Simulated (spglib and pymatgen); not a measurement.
Space group P6/mmm (No. 191); a = b = 4.239 Å, c = 4.416 Å, α = β = 90.00°, γ = 120.00°

```json
[
 {"atom": "Ca", "site": "1a", "symmetry": "6/mmm", "x": "0.0000", "y": "0.0000", "z": "0.0000"},
 {"atom": "Ga", "site": "2d", "symmetry": "-6m2", "x": "0.3333", "y": "0.6667", "z": "0.5000"}
]
```

All Ga atoms are moved by 0.15 Å along [111], the rest is kept.

Q: What space group results, and how do the sites split?

A: Monoclinic, point group m (order 2, from 24), Pearson symbol mS6. Geometry alone; nothing is said of energy. Sites in one of the equivalent settings:

Space group Cm (No. 8); a = 4.239 Å, b = 7.342 Å, c = 4.416 Å, α = 90.00°, β = 90.00°, γ = 90.00°

```csv
atom,site,symmetry,x,y,z
Ca,2a,m,0.0000,0.0000,0.0000
Ga,4b,1,0.5245,0.1667,0.5245
```

Structure: Materials Project mp-992, relaxed with DFT. Worked out with spglib and pymatgen to 0.01 Å.
